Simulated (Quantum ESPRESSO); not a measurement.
## Parameter sweep on SiRu (P2_13, 8 atoms in the cell)

```
SiRu
1.0
    4.74674     0.00000     0.00000
    0.00000     4.74674     0.00000
    0.00000     0.00000     4.74674
Si Ru
4 4
Direct
  0.16242   0.33758   0.66242
  0.33758   0.66242   0.16242
  0.66242   0.16242   0.33758
  0.83758   0.83758   0.83758
  0.87059   0.62941   0.37059
  0.62941   0.37059   0.87059
  0.37059   0.87059   0.62941
  0.12941   0.12941   0.12941
```

Base run A: Quantum ESPRESSO with PBEsol, GBRV 1.5 ultrasoft (PBESOL) pseudopotentials, self-consistent single point.

Its settings: ecutwfc = 40 Ry; ecutrho = 320 Ry; occupations = smearing; smearing = fermi-dirac; degauss = 0.000734986 Ry; potentials = {Si: si_pbesol_v1.uspp.F.UPF, Ru: ru_pbesol_v1.2.uspp.F.UPF}; K_POINTS = automatic 5 5 5 0 0 0; conv_thr = 1e-11 Ry.

The starting cell comes from a database of computed structures (which also holds hypothetical and non-ambient phases and stackings), without a prior relaxation at this level. Its lattice was rescaled by a random factor within 2.5 % of one. Spin polarisation is off. In the base run, with a pressure of about -8 GPa the cell is away from its equilibrium volume at this level.

Runs:
- B: pseudopotentials: {Si: si_pbesol_v1.uspp.F.UPF, Ru: ru_pbesol_v1.2.uspp.F.UPF} → {Si: si_lda_v1.uspp.F.UPF, Ru: ru_lda_v1.2.uspp.F.UPF} [LDA (PZ)]
- C: pseudopotentials: {Si: si_pbesol_v1.uspp.F.UPF, Ru: ru_pbesol_v1.2.uspp.F.UPF} → {Si: si_pbe_v1.uspp.F.UPF, Ru: ru_pbe_v1.2.uspp.F.UPF} [PBE]
- D: pseudopotentials: {Si: si_pbesol_v1.uspp.F.UPF, Ru: ru_pbesol_v1.2.uspp.F.UPF} → {Si: si_pbe_v1.uspp.F.UPF, Ru: ru_pbe_v1.2.uspp.F.UPF}; input_dft: default → rpbe [RPBE]
- E: pseudopotentials: {Si: si_pbesol_v1.uspp.F.UPF, Ru: ru_pbesol_v1.2.uspp.F.UPF} → {Si: si_pbe_v1.uspp.F.UPF, Ru: ru_pbe_v1.2.uspp.F.UPF}; input_dft: default → revpbe [revPBE]
- F: pseudopotentials: {Si: si_pbesol_v1.uspp.F.UPF, Ru: ru_pbesol_v1.2.uspp.F.UPF} → {Si: si_pbe_v1.uspp.F.UPF, Ru: ru_pbe_v1.2.uspp.F.UPF}; input_dft: default → blyp [BLYP]
- G: pseudopotentials: {Si: si_pbesol_v1.uspp.F.UPF, Ru: ru_pbesol_v1.2.uspp.F.UPF} → {Si: si_pbe_v1.uspp.F.UPF, Ru: ru_pbe_v1.2.uspp.F.UPF}; input_dft: default → wc [Wu-Cohen GGA]
- H: pseudopotentials: {Si: si_pbesol_v1.uspp.F.UPF, Ru: ru_pbesol_v1.2.uspp.F.UPF} → {Si: si_pbe_v1.uspp.F.UPF, Ru: ru_pbe_v1.2.uspp.F.UPF}; input_dft: default → pw91 [PW91]
- I: pseudopotentials: {Si: si_pbesol_v1.uspp.F.UPF, Ru: ru_pbesol_v1.2.uspp.F.UPF} → {Si: si_pbe_v1.uspp.F.UPF, Ru: ru_pbe_v1.2.uspp.F.UPF}; input_dft: default → vdw-df2 [vdW-DF2]
- J: pseudopotentials: {Si: si_pbesol_v1.uspp.F.UPF, Ru: ru_pbesol_v1.2.uspp.F.UPF} → {Si: si_pbe_v1.uspp.F.UPF, Ru: ru_pbe_v1.2.uspp.F.UPF}; input_dft: default → vdw-df-cx [vdW-DF-cx]
- K: pseudopotentials: {Si: si_pbesol_v1.uspp.F.UPF, Ru: ru_pbesol_v1.2.uspp.F.UPF} → {Si: si_pbe_v1.uspp.F.UPF, Ru: ru_pbe_v1.2.uspp.F.UPF}; input_dft: default → rvv10 [rVV10]

```json
[
 {"run": "A", "pressure (GPa)": "-8.43", "largest force (eV/Å)": "0.114", "gap on the mesh (eV)": "0.253"},
 {"run": "B", "pressure (GPa)": "-12.41", "largest force (eV/Å)": "0.242", "gap on the mesh (eV)": "0.243"},
 {"run": "C", "pressure (GPa)": "___", "largest force (eV/Å)": "0.065", "gap on the mesh (eV)": "0.260"},
 {"run": "D", "pressure (GPa)": "0.37", "largest force (eV/Å)": "0.046", "gap on the mesh (eV)": "0.266"},
 {"run": "E", "pressure (GPa)": "-0.29", "largest force (eV/Å)": "0.051", "gap on the mesh (eV)": "0.264"},
 {"run": "F", "pressure (GPa)": "8.87", "largest force (eV/Å)": "0.212", "gap on the mesh (eV)": "0.243"},
 {"run": "G", "pressure (GPa)": "-6.50", "largest force (eV/Å)": "0.108", "gap on the mesh (eV)": "0.252"},
 {"run": "H", "pressure (GPa)": "___", "largest force (eV/Å)": "0.120", "gap on the mesh (eV)": "0.256"},
 {"run": "I", "pressure (GPa)": "13.10", "largest force (eV/Å)": "0.033", "gap on the mesh (eV)": "0.240"},
 {"run": "J", "pressure (GPa)": "-6.26", "largest force (eV/Å)": "0.084", "gap on the mesh (eV)": "0.253"},
 {"run": "K", "pressure (GPa)": "3.06", "largest force (eV/Å)": "0.126", "gap on the mesh (eV)": "0.255"}
]
```

Question: Fill in the missing entries.

Answer: 
- C, pressure (GPa): -1.98
- H, pressure (GPa): -1.12
